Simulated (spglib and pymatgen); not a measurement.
```cif
data_Cs4Dy4Te12Zn4
_chemical_formula_sum 'Cs4 Dy4 Zn4 Te12'
_space_group_name_H-M_alt 'Cmcm'
_space_group_IT_number 63
_space_group_name_Hall '-C 2c 2'
_cell_length_a 4.42570
_cell_length_b 17.05613
_cell_length_c 11.71309
_cell_angle_alpha 90.000
_cell_angle_beta 90.000
_cell_angle_gamma 90.000
loop_
_atom_site_label
_atom_site_type_symbol
_atom_site_symmetry_multiplicity
_atom_site_Wyckoff_symbol
_atom_site_fract_x
_atom_site_fract_y
_atom_site_fract_z
_atom_site_occupancy
Cs1 Cs 4 c 0.00000 0.74616 0.25000 1
Dy1 Dy 4 a 0.00000 0.00000 0.00000 1
Zn1 Zn 4 c 0.00000 0.46212 0.25000 1
Te1 Te 8 f 0.00000 0.38026 0.05875 1
Te2 Te 4 c 0.00000 0.05847 0.25000 1
```

### Question
How many optical modes are there at Γ, of which symmetry, and which show in IR and Raman spectra?

### Answer
Point group mmm, 12 atoms in the primitive cell, 36 modes. Γ = 5Ag + 4B1g + B2g + 5B3g + 2Au + 7B1u + 7B2u + 5B3u. Acoustic: B1u + B2u + B3u. IR active: 6B1u + 6B2u + 4B3u. Raman active: 5Ag + 4B1g + B2g + 5B3g. Silent: 2Au. (Labels as in phonopy's character tables, standard setting.)

Structure: Materials Project mp-510462, relaxed with DFT. (spglib and pymatgen; tolerance 0.01 Å.)
